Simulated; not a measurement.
DFT, PBE, plane waves, the program's default PAW files: PbI2, long cell, atoms displaced (from the phase in space group 186, mp-567503) (I8Pb4), 12 atoms. Basis and mesh were picked for this test and aren't claimed converged.

```yaml
cell: 4.62, 4.62, 29.10 Å; 90, 90, 120°
distance_to_the_nearest_atom: 3.17 to 3.26 Å
task: single point
k mesh: 6×6×1
hamiltonian.xc: pbe
kind_of_files: paw
scf.occupations.method: fermi_dirac
scf.occupations.width: 0.05 eV
output.forces: true
binding of workers (--pin): off
k-point pools (--kpoint-pools): 1
memory maximum (--max-ram): 8GiB
accuracy: medium (default)
basis.precision: auto (default)
basis.xc_grid: 2 (default)
scf.mixing.algorithm: auto (default)
scf.mixing.preconditioner: auto (default)
scf.convergence.dr2_threshold: 5.3745e-07 (default)
scf.lower_state_search: light (default)
k-points after symmetry: 20
bands_at_the_start: 108
electrons: 192
plane waves at Γ: 10543
cutoff (eV): 420
FFT grid: 32×32×200
symmetry_operations: 1
```

One run each.

All on 4 threads. Base settings, kept where nothing else is said: scf.eigensolver.kind = auto (default), scf.eigensolver.mixed_precision = false (default), scf.eigensolver.cushion = auto (default), scf.eigensolver.full_accuracy = false (default), scf.algorithm = auto (default) (scf.eigensolver.max_subspace_factor, scf.eigensolver.real_solve not set). The settings tried:
- scf.algorithm = density_mixing
- the base settings
- scf.eigensolver.kind = davidson, scf.eigensolver.mixed_precision = true
- scf.eigensolver.kind = davidson
- scf.eigensolver.full_accuracy = true
- scf.eigensolver.kind = davidson, scf.eigensolver.max_subspace_factor = 6
- scf.algorithm = direct_min
- scf.eigensolver.kind = davidson, scf.eigensolver.cushion = true
- scf.eigensolver.kind = davidson, scf.eigensolver.max_subspace_factor = 2
- scf.eigensolver.mixed_precision = true
- scf.eigensolver.real_solve = false

Which settings need the fewest applications of H to a band, which the most, and do any fail to converge?

Fewest applications of H to a band, with those close behind: scf.eigensolver.real_solve = false (36323); the base settings (36373); scf.algorithm = density_mixing (36373). Most among those that reach the base run's result: scf.algorithm = direct_min (124306). All converged.

```tsv
setting	applications of H to a band	SCF iterations (all cycles of the run, searches included)	end
scf.eigensolver.real_solve = false	36323	7	converged
the base settings	36373	7	converged
scf.algorithm = density_mixing	36373	7	converged
scf.eigensolver.kind = davidson, scf.eigensolver.mixed_precision = true	45887	6	converged
scf.eigensolver.mixed_precision = true	45887	6	converged
scf.eigensolver.kind = davidson	46018	6	converged
scf.eigensolver.kind = davidson, scf.eigensolver.max_subspace_factor = 6	46018	6	converged
scf.eigensolver.kind = davidson, scf.eigensolver.cushion = true	48945	6	converged
scf.eigensolver.kind = davidson, scf.eigensolver.max_subspace_factor = 2	57714	7	converged
scf.eigensolver.full_accuracy = true	71888	6	converged
scf.algorithm = direct_min	124306	6	converged
```

An iteration's cost differs between solvers, so these counts don't give the time.

Keys are those of the program.
